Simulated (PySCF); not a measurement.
Gas-phase reaction: 3 HCOOH = 3 O₂ + 2 H + C₃H₄ (allene)

Computed with PySCF and rigid-rotor harmonic-oscillator thermochemistry at 1 bar. The comparison is the NASA 1993 polynomial table, which mixes measured and estimated data. † marks an energy on the PBE0/def2-TZVP geometry and frequencies; other levels use their own. MP2 freezes the core. 6-31G* has spherical d functions here. Open shells (unrestricted): O₂ (multiplicity 3), H (multiplicity 2); the rest are closed-shell singlets. MP2 isn't extrapolated to the basis-set limit.

Levels: a) HF/6-31G*; b) PBE/def2-TZVP†; c) PBE0/def2-QZVP†; d) M06-2X/def2-TZVP†; e) MP2/def2-SVP†.

Task: Order the levels by the distance of their ΔH°(298 K) from the table for this reaction, closest first.

Result: d (-28 kJ), e (-48 kJ), c (-82 kJ), b (-123 kJ), a (-323 kJ)

The table gives 1763 kJ. The order holds for this reaction alone, and for the 1993 entries, some of which have been revised since.
